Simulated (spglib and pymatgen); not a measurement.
```cif
data_Mg2O8Zn6
_chemical_formula_sum 'Mg2 Zn6 O8'
_space_group_name_H-M_alt 'Cm'
_space_group_IT_number 8
_space_group_name_Hall 'C -2y'
_cell_length_a 11.79568
_cell_length_b 3.25442
_cell_length_c 5.61555
_cell_angle_alpha 90.000
_cell_angle_beta 118.403
_cell_angle_gamma 90.000
loop_
_atom_site_label
_atom_site_type_symbol
_atom_site_symmetry_multiplicity
_atom_site_Wyckoff_symbol
_atom_site_fract_x
_atom_site_fract_y
_atom_site_fract_z
_atom_site_occupancy
Mg1 Mg 2 a 0.25130 0.00000 0.92000 1
Zn1 Zn 2 a 0.25060 0.50000 0.41570 1
Zn2 Zn 2 a 0.49930 0.00000 0.83020 1
Zn3 Zn 2 a 0.49980 0.50000 0.33510 1
O1 O 2 a 0.06140 0.00000 0.72890 1
O2 O 2 a 0.05850 0.50000 0.22510 1
O3 O 2 a 0.30870 0.50000 0.14000 1
O4 O 2 a 0.30840 0.00000 0.64290 1
```

**Question.** Describe the stacking of atomic layers parallel to (110) and the surface mesh of an ideal cut.

**Answer.** Surface mesh 5.616 Å × 6.118 Å, angle 117.3°, area 30.53 Å². The stacking repeats (up to a lateral shift) every 3.105 Å. Layers (atoms within 0.1 Å grouped), per mesh:

```
layer  height (Å)  atoms  formal charge  gap to next (Å)
-----  ----------  -----  -------------  ---------------
1            0.00     Zn             +2             0.18
2            0.18      O             -2             0.59
3            0.77     Zn             +2             0.19
4            0.97      O             -2             0.59
5            1.55     Mg             +2             0.18
6            1.73      O             -2             0.59
7            2.32     Zn             +2             0.18
8            2.51      O             -2             0.60
```

With formal charges Mg +2, Zn +2, O -2: every repeat unit of whole layers carries a dipole, Tasker type III (polar); the ideal cut needs charge compensation.

Coordinates from mp-1221958 of the Materials Project (computed, not measured). By spglib and pymatgen, symprec 0.01 Å.
